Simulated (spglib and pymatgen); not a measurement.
```cif
data_Ce6Rh8Si8
_chemical_formula_sum 'Ce6 Si8 Rh8'
_space_group_name_H-M_alt 'Immm'
_space_group_IT_number 71
_space_group_name_Hall '-I 2 2'
_cell_length_a 4.05028
_cell_length_b 4.17566
_cell_length_c 24.40316
_cell_angle_alpha 90.000
_cell_angle_beta 90.000
_cell_angle_gamma 90.000
loop_
_atom_site_label
_atom_site_type_symbol
_atom_site_symmetry_multiplicity
_atom_site_Wyckoff_symbol
_atom_site_fract_x
_atom_site_fract_y
_atom_site_fract_z
_atom_site_occupancy
Ce1 Ce 2 d 0.00000 0.50000 0.00000 1
Ce2 Ce 4 i 0.00000 0.00000 0.14436 1
Si1 Si 4 i 0.00000 0.00000 0.30150 1
Si2 Si 4 j 0.50000 0.00000 0.04835 1
Rh1 Rh 4 i 0.00000 0.00000 0.40088 1
Rh2 Rh 4 j 0.00000 0.50000 0.24984 1
```

Q: Do the factor-group analysis of the Γ-point phonons.

A: Point group mmm, 11 atoms in the primitive cell, 33 modes. Γ = 5Ag + 5B2g + 5B3g + 6B1u + 6B2u + 6B3u. Acoustic: B1u + B2u + B3u. IR active: 5B1u + 5B2u + 5B3u. Raman active: 5Ag + 5B2g + 5B3g. Silent: none. (Labels as in phonopy's character tables, standard setting.)

The structure is the DFT-relaxed one (GGA, GGA+U or r2SCAN) of Materials Project entry mp-1102698. Worked out with spglib and pymatgen to 0.01 Å.
